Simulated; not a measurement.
**1T-NiSeTe bilayer (AA) in a perpendicular field**

What dipole does a perpendicular field induce in the 1T-NiSeTe bilayer (AA)? A positive field points along +c.

Method: plane-wave DFT, r2SCAN-D4, built-in PAW, in the first sound run; inputs show where later runs differ.

Most raw output is cut from this account.

## (1) Starting point

The cell holds 6 atoms: 2 Te, 2 Ni and 2 Se. Cell: a = 3.665 Å, b = 3.665 Å, c = 46.802 Å, α = 90.0°, β = 90.0°, γ = 120.0°. Regions: layer 1: 1T-NiSeTe, 3 atoms (1 Te, 1 Ni and 1 Se); layer 2: 1T-NiSeTe, 3 atoms (1 Te, 1 Ni and 1 Se). Vacuum lies along c.

## (2) Relaxing the slab

The starting cell is a guess, so the in-plane lattice and the atoms are relaxed first, with the slab cut off from its images along the normal.

Contents of input.yaml:

```yaml
crystal:
  lattice:
    - [3.665, 0.0, 0.0]
    - [-1.8325, 3.1739831049, 0.0]
    - [0.0, 0.0, 46.8017683296]
  atoms:
    - { symbol: Te, position: [0.6666666667, 0.3333333333, 0.4155825879] }
    - { symbol: Ni, position: [0.0, 0.0, 0.4446668195] }
    - { symbol: Se, position: [0.3333333333, 0.6666666667, 0.4658132575] }
    - { symbol: Te, position: [0.6666666667, 0.3333333333, 0.5341867425] }
    - { symbol: Ni, position: [0.0, 0.0, 0.5632709741] }
    - { symbol: Se, position: [0.3333333333, 0.6666666667, 0.5844174121] }
  periodic: [true, true, false]
kpoints:
  mp_grid: { grid: [12, 12, 1] }
hamiltonian:
  xc: r2scan
  dispersion: d4
scf:
  occupations: { method: fermi_dirac, width: 0.05 }
  convergence: { dr2_threshold: 1.0e-09 }
relax:
  f_tol: 0.004
  max_steps: 90
  cell: {}
output:
  write_potential: true
  write_density: true
  volumetric_format: npy
```

Started as:

```bash
dft run input.yaml --threads 4 --pin off --max-ram 12288MiB --backend cpu --events-out ev --progress --plain --runs-dir out
```

Run time: 3.4 min. Hardware: 4 threads of Intel Xeon Platinum 8488C (Sapphire Rapids), shared host; peak memory 2.3 GiB; 13 min of CPU time.

This run has no spin polarisation, although Ni can carry a moment.

Step by step:

```
step  energy less that of the first step (eV)  largest force component (eV/Å)  volume (Å³)
   1                                   0.0000                          1.8519       544.43
   2                                  -0.3358                          0.5720       536.94
   3                                  -0.3759                          0.3553       538.58
   4                                  -0.3882                          0.1615       542.80
   5                                  -0.3900                          0.0057       544.28
   6                                  -0.3900                          0.0004       544.39
  7*                                  -0.3900                          0.0004       544.39
```

Relaxation steps marked * repeat the geometry before them on a plane-wave basis chosen anew for their cell, so energy and pressure can jump there.

The run keeps the 6 symmetry operations that it works with, so distortions that break them were not tested.

```
cell as run  before  after  change
      a (Å)   3.665  3.665  -0.0 %
      b (Å)   3.665  3.665  -0.0 %
```

The atoms that moved most (Å, along periodic axes as changes of fractional coordinates times the final cell, across vacuum about the mean position):

```
atom     dx     dy      dz  length
 Se3  0.000  0.000   0.347   0.347
 Ni5  0.000  0.000  -0.275   0.275
 Te4  0.000  0.000  -0.258   0.258
 Ni2  0.000  0.000   0.163   0.163
 Te1  0.000  0.000   0.108   0.108
 Se6  0.000  0.000  -0.084   0.084
```

The relaxed structure:

```xyz
6
Lattice="3.6649 0.0000 0.0000 -1.8324 3.1739 0.0000 0.0000 0.0000 46.8018" Properties=species:S:1:pos:R:3
Te    1.8324    1.0580   19.5575
Ni    0.0000    0.0000   20.9742
Se    0.0000    2.1159   22.1479
Te    1.8324    1.0580   24.7428
Ni    0.0000    0.0000   26.0869
Se    0.0000    2.1159   27.2676
```

Numbers from this step:

```
energy at zero smearing : -36638.6516 eV
```

The lattice constant a goes from 3.665 to 3.665 Å.

## (3) Atoms held, field 0

A sawtooth potential applies the field, turning back in the middle of the vacuum. With the dipole correction the typed value is the field outside the slab. The induced dipole is small, so the SCF threshold is tight.

The cell differs from the one that the last finished run ended in (c 46.802 → 25.710 Å).

Contents of input.yaml:

```yaml
crystal:
  lattice:
    - [3.6648676245, 0.0, 0.0]
    - [-1.8324338122, 3.1738684643, 0.0]
    - [0.0, 0.0, 25.7100621031]
  atoms:
    - { symbol: Te, position: [0.6666666667, 0.3333333333, 0.3500574975] }
    - { symbol: Ni, position: [0.0, 0.0, 0.4051591591] }
    - { symbol: Se, position: [0.3333333333, 0.6666666667, 0.4508103938] }
    - { symbol: Te, position: [0.6666666667, 0.3333333333, 0.5517425955] }
    - { symbol: Ni, position: [0.0, 0.0, 0.6040194342] }
    - { symbol: Se, position: [0.3333333333, 0.6666666667, 0.6499425025] }
kpoints:
  mp_grid: { grid: [18, 18, 1] }
  band_path:
    path: [[0, 0, 0], [0.5, 0, 0], [0.33333333, 0.33333333, 0], [0, 0, 0]]
    npoints: 16
hamiltonian:
  xc: r2scan
  dispersion: d4
scf:
  occupations: { method: fermi_dirac, width: 0.05 }
  convergence: { dr2_threshold: 1.0e-10 }
efield:
  axis: 3
  dipole_correction: true
  ramp_position: 0.97
  ramp_width: 0.06
  amplitude: 0
output:
  dos: { projected: true, e_range: [-6, 5] }
  bader: true
  write_potential: true
  write_density: true
  volumetric_format: npy
  elf: true
```

The job ended after 64 s (4 threads; peak memory 1.8 GiB).

This step gave:

```
energy at zero smearing        : -36638.6533 eV
work function, upper face      : 5.341 eV
work function, lower face      : 4.539 eV
dipole along the normal        : -0.05154 e·Å
step between the vacuum levels : 0.8018 eV
```

Running mean over a fixed 2.5 Å (it still follows the layers) of the planar mean; the ramp of the sawtooth is left out. The electron's electrostatic potential energy less the Fermi level by z:

```
z (Å)  electron's electrostatic potential energy less the Fermi level (eV)
  3.5                                                                 4.54
  4.0                                                                 4.54
  4.5                                                                 4.54
  5.0                                                                 4.53
  5.5                                                                 4.52
  6.0                                                                 4.47
  6.5                                                                 4.24
  7.0                                                                 3.38
  7.5                                                                 2.00
  8.0                                                                 1.03
  8.5                                                               -0.712
  9.0                                                                -2.96
  9.5                                                                -4.89
 10.0                                                                -5.74
 10.5                                                                -6.40
 11.0                                                                -6.06
 11.5                                                                -4.33
 12.0                                                                -2.28
 12.5                                                                -1.37
 13.0                                                               -0.775
 13.5                                                               -0.883
 14.0                                                                -2.62
 14.5                                                                -4.75
 15.0                                                                -5.77
 15.5                                                                -6.33
 16.0                                                                -6.28
 16.5                                                                -4.54
 17.0                                                                -1.84
 17.5                                                                0.714
 18.0                                                                 2.59
 18.5                                                                 4.14
 19.0                                                                 5.06
 19.5                                                                 5.28
 20.0                                                                 5.33
 20.5                                                                 5.34
 21.0                                                                 5.34
 21.5                                                                 5.34
 22.0                                                                 5.34
 22.5                                                                 5.34
```

The density of states has structure finer than the step of the table below, so its rows give means over 0.25 eV, whole bins alone (the curve runs from -6 to 1.99 eV). Peaks (eV: height): -4.070: 16.0, -3.680: 14.2, -3.270: 12.6, -2.970: 14.4, -2.830: 12.7, -2.360: 37.4, -2.060: 17.8.

Density of states against energy, zero at the Fermi level; means over each step:

```
energy (eV)  density of states (states/eV a cell)
      -5.75                                  3.55
      -5.50                                  4.53
      -5.25                                  2.40
      -5.00                                  2.87
      -4.75                                  4.66
      -4.50                                  5.14
      -4.25                                  3.80
      -4.00                                  11.6
      -3.75                                  7.91
      -3.50                                  6.72
      -3.25                                  5.18
      -3.00                                  9.02
      -2.75                                  9.01
      -2.50                                  9.33
      -2.25                                  14.3
      -2.00                                  9.31
      -1.75                                  6.61
      -1.50                                  5.04
      -1.25                                  4.71
      -1.00                                  3.35
      -0.75                                  2.65
      -0.50                                  2.17
      -0.25                                  2.26
       0.00                                  2.29
       0.25                                  3.52
       0.50                                  4.07
       0.75                                  2.51
       1.00                                  5.31
       1.25                                  5.42
       1.50                                  6.43
       1.75                                  3.23
```

Projected DOS per atom over height of the atomic layer and energy from the Fermi level. Layers: Te Ni Se Te Ni Se from below.

Ten even steps from '_' (0.2 states/eV) to '@' (5.8 states/eV), each cell a mean:
```
____________
..__..::....
..__..::....
____________
....________
____________
____________
____________
____..____..
__..____....
__::____--..
..@@____##__
__**____**__
..==__..++__
__::____::..
..::..__::..
..==::..--..
____________
..__....__..
____________
____....____
____....____
```
Columns: height of the atomic layer (Å) from 9 to 16.7 (not evenly spaced); rows upwards: energy from the Fermi level (eV) from -5.96 to 1.96.

The electronic bands at the labelled points (eV, zero at the Fermi level):

```
  point  band 47  band 48  band 49  band 50  band 51  band 52  band 53  band 54
      Γ    -0.21     0.09     0.09     0.82     1.58     1.58     1.86     1.86
halfway    -1.26    -1.15    -0.95    -0.24     0.03     1.23     1.29     1.80
      M    -2.29    -2.27    -2.00    -1.27     0.55     1.04     1.22     1.75
halfway    -2.21    -2.07    -1.70    -1.48     0.25     0.51     1.00     1.53
      K    -2.08    -1.95    -1.88    -1.71    -0.32     0.43     0.91     1.59
halfway    -1.58    -1.50    -0.94    -0.40     0.51     0.57     0.92     1.63
      Γ    -0.21     0.09     0.09     0.82     1.58     1.58     1.86     1.86
```

Valence density in the ca plane at fractional y = 0.000, with atoms of Ni within 0.2 Å of it. It is the smooth field of the valence electrons, not physical close to the nuclei.

Ten steps, logarithmic in the rise over the least value, from '0' (0 e/Å³) to '9' (43 e/Å³), each cell a mean:
```
00000000000000000026884100000000158841000000
00000000000000000013442100000000124421000000
00000000000000000111111100000001111111000000
00000000000000011110001110000011110011100000
00000000000000011110001111000111110011110000
00000000000000011110001111000111110011100000
00000000000000001111111110000011111111100000
00000000000000000111221100000001112211000000
00000000000000000014763100000000147631000000
00000000000000000027994100000000269951000000
```
Columns run along c (16.0 Å, from fractional 0.12 to 0.74 of the cell), rows up along a (3.7 Å). Atoms in or near the plane, at fractional coordinates: Ni at (0.41, 0.00), Ni at (0.60, 0.00).

ELF in the ca plane at fractional y = 0.000, with atoms of Ni within 0.2 Å of it. It is the smooth field of the valence electrons, not physical close to the nuclei.

Values, 6 rows by 16 columns, each cell a mean:
```
0.00 0.00 0.00 0.00 0.02 0.14 0.23 0.38 0.20 0.08 0.09 0.23 0.37 0.22 0.11 0.01
0.00 0.00 0.00 0.02 0.21 0.49 0.48 0.21 0.43 0.26 0.30 0.51 0.23 0.39 0.42 0.12
0.00 0.00 0.00 0.06 0.48 0.64 0.51 0.30 0.63 0.44 0.44 0.52 0.32 0.59 0.67 0.32
0.00 0.00 0.00 0.05 0.42 0.63 0.53 0.28 0.61 0.41 0.42 0.54 0.31 0.57 0.63 0.27
0.00 0.00 0.00 0.01 0.12 0.36 0.39 0.21 0.31 0.19 0.22 0.42 0.22 0.29 0.29 0.06
0.00 0.00 0.00 0.00 0.01 0.09 0.20 0.48 0.21 0.06 0.06 0.20 0.47 0.24 0.08 0.01
```
Columns run along c (16.0 Å, from fractional 0.12 to 0.74 of the cell), rows up along a (3.7 Å). Atoms in or near the plane, at fractional coordinates: Ni at (0.41, 0.00), Ni at (0.60, 0.00).

Electrostatic potential energy in the ca plane at fractional y = 0.000, with atoms of Ni within 0.2 Å of it. With pseudopotentials it is smooth inside the atoms' cores, unlike the true potential.

Values in eV, 6 rows by 16 columns, each cell a mean:
```
  7   7   7   7   6   5  -4 -42  -8   6   5   0 -40 -13   6   7
  7   7   7   7   6   3   0  -4   1   5   3   0  -4   1   5   7
  7   7   7   7   6  -2  -5   3  -1   2   0  -7   2   0   2   7
  7   7   7   7   6  -1  -3   2   0   3   1  -5   2   1   3   7
  7   7   7   7   6   4   0 -15   0   5   4   1 -15  -2   5   7
  7   7   7   7   6   5  -6 -47 -11   6   5  -1 -45 -18   6   7
```
Columns run along c (16.0 Å, from fractional 0.12 to 0.74 of the cell; values clipped at the 3rd and 97th percentile), rows up along a (3.7 Å). Atoms in or near the plane, at fractional coordinates: Ni at (0.41, 0.00), Ni at (0.60, 0.00).

The work function of the upper face is 5.34 eV.

## (4) Single point, field 0.1 V/Å

Changes to input.yaml since step 3:

```diff
@@ -26,8 +26,6 @@
   dipole_correction: true
-  ramp_position: 0.97
-  ramp_width: 0.06
-  amplitude: 0
+  ramp_position: 0.9572
+  ramp_width: 0.0786
+  amplitude: 0.1
 output:
-  dos: { projected: true, e_range: [-6, 5] }
-  bader: true
   write_potential: true
@@ -35,2 +33 @@
   volumetric_format: npy
-  elf: true
```

Run time: 55 s. Hardware: 4 threads; peak memory 1.8 GiB.

The dipole is 0.0145 e·Å, 0.0660 e·Å from its value without field.

## (5) Atoms held, field -0.1 V/Å

Changes to input.yaml since step 4:

```diff
@@ -28,3 +28,3 @@
   ramp_width: 0.0786
-  amplitude: 0.1
+  amplitude: -0.1
 output:
```

Elapsed: 53 s, on 4 threads; peak memory 1.8 GiB; 3.4 min of CPU time.

The dipole is -0.118 e·Å, -0.0660 e·Å from its value without field.

## (6) Single point, field 0.2 V/Å

Changes to input.yaml since step 5:

```diff
@@ -28,3 +28,3 @@
   ramp_width: 0.0786
-  amplitude: -0.1
+  amplitude: 0.2
 output:
```

Wall time 53 s (4 threads); peak memory 1.8 GiB.

The dipole is 0.0806 e·Å, 0.132 e·Å from its value without field.

## (7) Single point, field -0.2 V/Å

Changes to input.yaml since step 6:

```diff
@@ -28,3 +28,3 @@
   ramp_width: 0.0786
-  amplitude: 0.2
+  amplitude: -0.2
 output:
```

Wall time 53 s (4 threads); peak memory 1.8 GiB; 3.4 min of CPU time.

The dipole is -0.184 e·Å, -0.132 e·Å from its value without field.

## (8) Single point, field 0.35 V/Å

Changes to input.yaml since step 7:

```diff
@@ -26,6 +26,8 @@
   dipole_correction: true
-  ramp_position: 0.9572
-  ramp_width: 0.0786
-  amplitude: -0.2
+  ramp_position: 0.9344
+  ramp_width: 0.1241
+  amplitude: 0.35
 output:
+  dos: { projected: true, e_range: [-6, 5] }
+  bader: true
   write_potential: true
@@ -33 +35,2 @@
   volumetric_format: npy
+  elf: true
```

It took 68 s on 4 threads; peak memory 1.8 GiB; 4.4 min of CPU time.

The dipole is 0.180 e·Å, 0.231 e·Å from its value without field.

## (9) Response, atoms held

This step: plane-wave DFT, r2SCAN-D4, built-in PAW; response to a field along the normal, atoms held.

The dipoles give the slope, and the difference of two potentials shows where the field is screened.

This step gave:

```
equivalent conductor thickness p/(ε₀AE) : 10.27 Å
distance between the outer atoms        : 7.710 Å
```

The dipole of the cell by applied field:

```
applied field (V/Å)  dipole of the cell (e·Å)
             -0.200                    -0.184
             -0.100                    -0.118
              0.000                   -0.0515
              0.100                    0.0145
              0.200                    0.0806
              0.350                     0.180
```

Local field over the applied field, running mean. From the potentials at -0.1 and 0.1 V/Å; running mean over 2.5 Å. Table of local field over applied field by z:

```
z (Å)  local field over applied field
  4.5                           0.996
  5.0                           0.990
  5.5                           0.973
  6.0                           0.931
  6.5                           0.845
  7.0                           0.704
  7.5                           0.532
  8.0                           0.356
  8.5                           0.198
  9.0                          0.0840
  9.5                          0.0287
 10.0                         0.00760
 10.5                          4.9e-4
 11.0                         0.00306
 11.5                         0.00618
 12.0                         0.00608
 12.5                         0.00803
 13.0                         0.00988
 13.5                         0.00882
 14.0                         0.00826
 14.5                         0.00560
 15.0                         0.00293
 15.5                          0.0105
 16.0                          0.0310
 16.5                          0.0883
 17.0                           0.209
 17.5                           0.373
 18.0                           0.550
 18.5                           0.723
 19.0                           0.863
 19.5                           0.943
 20.0                           0.979
 20.5                           0.993
 21.0                           0.998
 21.5                           0.999
```

Electrons, planar mean, per unit field. The induced electron density by z:

z (Å), induced electron density (e/Å³ per V/Å) and a bar from the least value:
```
        5    0.00005 ################
        6    0.00035 #################
        7    0.00187 #########################
        8    0.00297 ##############################
        9    0.00056 ##################
       10   -0.00027 ##############
       11    0.00018 #################
       12   -0.00006 ###############
       13   -0.00002 ################
       14    0.00005 ################
       15    0.00007 ################
       16   -0.00032 ##############
       17   -0.00093 ###########
       18   -0.00323 
       19   -0.00074 ############
       20   -0.00009 ###############
       21   -0.00001 ################
```

By hand: between -0.1 and 0.1 V/Å the dipole changes by 0.1320 e·Å, a slope of 0.6601 e·Å²/V. A perfect conductor of thickness t has p = ε₀AEt, so t = 180.95 × 0.6601 / 11.632 = 10.27 Å (e/ε₀ = 180.95 V·Å, A in Å²).

The induced dipole is that of a conductor 10.27 Å thick.

[end of part 1 of 2]

[Logs are printed without paths, hosts, clocks, repeated set-up lines and the standing remarks that a program may print on its own settings, such as how far it seeks lower states.]

[Hosts, paths, dates, database ids (printed as entryN), source tags and the programs' standing remarks are cut or masked in the printed files.]

[Maps of the electrostatic potential energy from the program leave out the sawtooth potential of an applied field or a dipole correction, so their vacuum need not be flat; planar profiles and work functions include it.]

[The density of states shown here was stored with 400 of the rows of the run's finer table, so its peaks can read low, often by over a quarter, or be missed, and its means over a window can be off by a tenth or more.]
